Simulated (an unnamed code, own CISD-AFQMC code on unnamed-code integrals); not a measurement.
HClSi, SMILES `[SiH]Cl` (lower singlet) (charge 0, multiplicity 1). This singlet lies 1.47 eV below the relaxed triplet at the level composite: frozen-core CCSD(T) with HF/cc-pV5Z and the correlation energy extrapolated as X^-3 from cc-pVQZ and cc-pV5Z, plus phaseless AFQMC minus CCSD(T) in cc-pVTZ // PBE0-D3(BJ)/def2-TZVP (unnamed code), with a statistical error of ±0.01 eV.

Cartesian coordinates (Å):
```xyz
3

Si    -0.3076     0.7661     0.0000
Cl     1.4887    -0.2771     0.0000
H     -1.1811    -0.4890     0.0000
```
Charge 0, multiplicity 1.

Frozen-core energies in cc-pVTZ from the unnamed code at a geometry from PBE0-D3(BJ)/def2-TZVP; the HF reference has <S^2> = 0.00 (restricted, and unstable towards unrestricted orbitals) and the T1 diagnostic is 0.013.

```json
[
 {"level": "HF", "energy (Ha)": "-749.04104", "difference from CCSDT(Q) (mHa)": "337.21"},
 {"level": "MP2", "energy (Ha)": "-749.32959", "difference from CCSDT(Q) (mHa)": "48.66"},
 {"level": "CCSD", "energy (Ha)": "-749.36321", "difference from CCSDT(Q) (mHa)": "15.04"},
 {"level": "CCSD(T)", "energy (Ha)": "-749.37653", "difference from CCSDT(Q) (mHa)": "1.73"},
 {"level": "CCSDT", "energy (Ha)": "-749.37755", "difference from CCSDT(Q) (mHa)": "0.70"},
 {"level": "phaseless AFQMC, CISD trial (own CISD-AFQMC code on the unnamed code integrals; ±0.34 mHa)", "energy (Ha)": "-749.37792", "difference from CCSDT(Q) (mHa)": "0.33"},
 {"level": "CCSDT(Q)", "energy (Ha)": "-749.37825", "difference from CCSDT(Q) (mHa)": "0.00"}
]
```
